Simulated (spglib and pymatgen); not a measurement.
An unreduced description of a crystal follows.

```xyz
36
Lattice="2.9617 12.0275 -2.9816 -3.4778 1.1834 1.3189 6.2994 -5.7631 10.2304" Properties=species:S:1:pos:R:3 pbc="T T T"
As     5.0897    -3.1299     7.9714
As     1.9552    12.0599    -2.3715
As     1.6790     6.0133     2.3256
As     4.9079     8.7103     2.6442
As     1.9648    -0.3864     3.0456
As     3.1608     6.5072     5.7898
As    -1.4821     3.7435     1.8022
As     3.4965     0.1242     6.6264
As     1.9310     9.2001     0.1308
As     6.5956     0.2237     8.9333
As     5.0410     3.5751     7.6027
As     3.5215     3.0802     4.0399
Ni     4.6213     4.6149     5.5631
Ni     2.4491     8.3240     2.2829
Ni     0.5986     4.6391     0.7095
Ni    -0.4622     2.2768     0.0319
Ni     7.1580     2.4741     8.3973
Ni     7.1750     4.4885     6.6347
Ni     2.9957    -2.1404     7.3378
Ni     3.0483     4.0906     1.8858
Ni    -0.3443    -0.5290     2.8603
Ni     4.5943     1.4197     8.3589
Ni    -2.1121     1.5269     2.1299
Ni     2.0746     4.8578     4.4054
Ni     5.5136    -0.9191     7.1057
Ni     4.3019     9.3352     0.4856
Ni     3.4928     8.6719     4.7231
Ni     2.9943     0.9393     4.5706
Yb     0.7424     2.3636     3.1304
Yb     5.9093     7.4311     6.4326
Yb    -0.4369     7.6586     1.0458
Yb     2.3068     2.8850     6.7877
Yb     0.7169    -0.6556     5.7721
Zr     4.2880     6.1929     3.2683
Zr    -0.0480    10.8970    -0.8345
Zr     4.2267    -1.0611     9.6154
```

### Question
Find the space group, the conventional cell and the occupied Wyckoff positions.

### Answer
Hexagonal, point group -6m2, Pearson symbol hP36; the primitive cell holds 36 atoms. Sites, in one of the equivalent choices of origin:

Space group P-62m (No. 189); a = b = 12.741 Å, c = 3.903 Å, α = β = 90.00°, γ = 120.00°

```tsv
atom	site	symmetry	x	y	z
Yb	3g	m2m	0.8182	0.8182	0.5000
Yb	2c	-6..	0.3333	0.6667	0.0000
Zr	3f	m2m	0.0000	0.5632	0.0000
Ni	3g	m2m	0.2766	0.2766	0.5000
Ni	6j	m..	0.1924	0.3752	0.0000
Ni	6k	m..	0.1213	0.4814	0.5000
Ni	1a	-62m	0.0000	0.0000	0.0000
As	3f	m2m	0.1780	0.1780	0.0000
As	6k	m..	0.3071	0.4793	0.5000
As	3f	m2m	0.0000	0.3539	0.0000
```

Structure: Materials Project mp-1202354, relaxed with DFT. (spglib and pymatgen; tolerance 0.01 Å.)
